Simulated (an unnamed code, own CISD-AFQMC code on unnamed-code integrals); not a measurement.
CH4B, SMILES `[BH-]C` (triplet; the order of the spin states depends on the level) (charge -1, multiplicity 3). This triplet lies 0.25 eV above the relaxed singlet at the level frozen-core CCSD(T)/aug-cc-pVTZ // PBE0-D3(BJ)/def2-TZVPD (unnamed code); other levels give the other order.

Cartesian coordinates (Å):
```xyz
6

B      1.0624    -0.4738    -0.1079
C     -0.4664    -0.0169    -0.0259
H      2.0484     0.1809     0.1486
H     -0.7069     0.8378    -0.6860
H     -1.1567    -0.8186    -0.3182
H     -0.7807     0.2906     0.9894
```
Charge -1, spin multiplicity 3.

Frozen-core energies in aug-cc-pVDZ from the unnamed code at a geometry from PBE0-D3(BJ)/def2-TZVPD; the HF reference has <S^2> = 2.01 and the T1 diagnostic is 0.016.

| level | energy (Ha) |
|---|---|
| HF | -64.77846 |
| MP2 | -65.01630 |
| CCSD | -65.04918 |
| CCSD(T) | -65.05787 |

Estimate the energies of CCSDT, phaseless AFQMC, CISD trial (own CISD-AFQMC code on the unnamed code integrals; ±0.21 mHa) and CCSDT(Q), and give each level's difference from CCSDT(Q).


| level | energy (Ha) | difference from CCSDT(Q) (mHa) |
|---|---|---|
| MP2 | -65.01630 | 42.98 |
| CCSD | -65.04918 | 10.09 |
| CCSD(T) | -65.05787 | 1.40 |
| CCSDT | -65.05886 | 0.42 |
| phaseless AFQMC, CISD trial (own CISD-AFQMC code on the unnamed code integrals; ±0.21 mHa) | -65.05913 | 0.15 |
| CCSDT(Q) | -65.05927 | 0.00 |
